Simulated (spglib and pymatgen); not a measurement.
## Tm$_{2}$Cu$_{2}$O$_{5}$: one structure

```cif
data_Cu8O20Tm8
_chemical_formula_sum 'Tm8 Cu8 O20'
_space_group_name_H-M_alt 'Pna21'
_space_group_IT_number 33
_space_group_name_Hall 'P 2c -2n'
_cell_length_a 10.81813
_cell_length_b 3.45894
_cell_length_c 12.43446
_cell_angle_alpha 90.000
_cell_angle_beta 90.000
_cell_angle_gamma 90.000
loop_
_atom_site_label
_atom_site_type_symbol
_atom_site_symmetry_multiplicity
_atom_site_Wyckoff_symbol
_atom_site_fract_x
_atom_site_fract_y
_atom_site_fract_z
_atom_site_occupancy
Tm1 Tm 4 a 0.04240 0.22350 0.17030 1
Tm2 Tm 4 a 0.20760 0.22240 0.49820 1
Cu1 Cu 4 a 0.23840 0.15520 0.78100 1
Cu2 Cu 4 a 0.01140 0.34040 0.88790 1
O1 O 4 a 0.42240 0.22800 0.02800 1
O2 O 4 a 0.07070 0.27560 0.73570 1
O3 O 4 a 0.12460 0.33410 0.33440 1
O4 O 4 a 0.17890 0.21910 0.93360 1
O5 O 4 a 0.17250 0.72440 0.14100 1
```

### Question
With the formal charges Tm +3, Cu +2, O -2, give the electrostatic site potentials and the Ewald energy per formula unit.

### Answer
Ewald energy -255.25 eV per Tm2Cu2O5 (-24628 kJ/mol). Potentials: Tm (4a at 0.042, 0.224, 0.170) -30.98 V, Tm (4a at 0.208, 0.222, 0.498) -30.95 V, Cu (4a at 0.238, 0.155, 0.781) -24.27 V, Cu (4a at 0.011, 0.340, 0.888) -24.33 V, O (4a at 0.422, 0.228, 0.028) 22.61 V, O (4a at 0.071, 0.276, 0.736) 22.52 V, O (4a at 0.125, 0.334, 0.334) 23.46 V, O (4a at 0.179, 0.219, 0.934) 22.55 V, O (4a at 0.172, 0.724, 0.141) 22.62 V (zero of potential: the cell average). This is the point-charge term alone, without repulsion, polarisation or covalency.

Coordinates from mp-3120 of the Materials Project (computed, not measured). Analysis: spglib and pymatgen, 0.01 Å.
